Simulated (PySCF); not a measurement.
Gas-phase reaction: 5 HSiNH₂ + 3 SiF₃ → trisilylamine + Si₂N + 3 SiF₃NH₂

Method: PySCF energies plus ideal-gas RRHO corrections (1 bar). † marks an energy on the PBE0/def2-TZVP geometry and frequencies; other levels use their own. Open shells (unrestricted): SiF₃ (multiplicity 2), Si₂N (multiplicity 2, electronic degeneracy 4); the rest are closed-shell singlets. Spin-orbit splitting is ignored; it lowers the true energy and changes the entropy of Si₂N. HSiNH₂, SiF₃NH₂: computed as isolated molecules; such fragments, hydroxides, amides, oligomers or adducts are transient or little studied in the gas. The harmonic model lacks anharmonicity and excited electronic states, which grow with temperature; levels with a mode under 35 cm⁻¹ are left out. Internal rotation in HSiNH₂, trisilylamine, SiF₃NH₂ is treated as a harmonic vibration of one conformer, which makes the entropy rough.

ΔH° and ΔS° at 298 K: BLYP/def2-TZVP† -1023 kJ, -469 J/K; M06-2X/def2-TZVP† -1184 kJ, -469 J/K; PBE0/def2-SVP† -1127 kJ, -469 J/K; PBE0/def2-TZVP -1138 kJ, -469 J/K; r2SCAN/def2-TZVP† -1184 kJ, -469 J/K; LDA/def2-TZVP† -1202 kJ, -469 J/K.

### Question
With the heat capacities included, give log10 K (1 bar) at 800, 1000, 1200, 1400, 1600 K from BLYP/def2-TZVP†, M06-2X/def2-TZVP†, PBE0/def2-SVP†, PBE0/def2-TZVP, r2SCAN/def2-TZVP†, LDA/def2-TZVP†.

### Answer
```csv
T (K),BLYP/def2-TZVP†,M06-2X/def2-TZVP†,PBE0/def2-SVP†,PBE0/def2-TZVP,r2SCAN/def2-TZVP†,LDA/def2-TZVP†
800,43.1,53.6,49.9,50.6,53.6,54.8
1000,30.1,38.5,35.5,36.1,38.5,39.4
1200,21.5,28.5,26.1,26.5,28.5,29.3
1400,15.5,21.5,19.4,19.8,21.5,22.2
1600,11.0,16.3,14.4,14.8,16.3,16.9
```
